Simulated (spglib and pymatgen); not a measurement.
## Y(Sn$_{3}$Ru$_{2}$)$_{2}$ structure problem

The cell below is in an arbitrary setting: basis, origin, orientation and order of atoms are not standard.

```xyz
11
Lattice="-2.9981 -6.1638 0.8565 5.3573 -14.5032 -1.2093 0.7153 -11.5832 2.9907" Properties=species:S:1:pos:R:3 pbc="T T T"
Ru     3.5484   -18.6661     0.5060
Ru    -0.1084    -8.9715     1.1999
Ru    -1.0247   -13.4705     3.0185
Ru     0.9579   -17.5196     0.5786
Sn     5.1345   -25.5172     1.7664
Sn    -0.5552   -16.0461     2.0680
Sn     1.9505   -18.9076     2.6070
Sn     2.7725   -23.4495     0.9353
Sn     4.7802   -20.8970     0.9360
Sn     3.0845   -16.0900     1.4576
Y      1.5928   -13.1160     1.1117
```

Task: Reduce this cell to its standard setting and name the space group.

Result: Tetragonal, point group -42m, Pearson symbol tI22; the primitive cell holds 11 atoms. Sites, in one of the equivalent choices of origin:

Space group I-42m (No. 121); a = 6.8724 Å, b = 6.8724 Å, c = 9.8181 Å, α = 90.00°, β = 90.00°, γ = 90.00°

| atom | site | symmetry | x | y | z |
|---|---|---|---|---|---|
| Y | 2a | -42m | 0.0000 | 0.0000 | 0.0000 |
| Sn | 8i | ..m | 0.1744 | 0.1744 | 0.2937 |
| Sn | 4c | 222. | 0.0000 | 0.5000 | 0.0000 |
| Ru | 8i | ..m | 0.3260 | 0.3260 | 0.0774 |

Structure: Materials Project mp-639910, relaxed with DFT. Worked out with spglib and pymatgen to 0.01 Å.
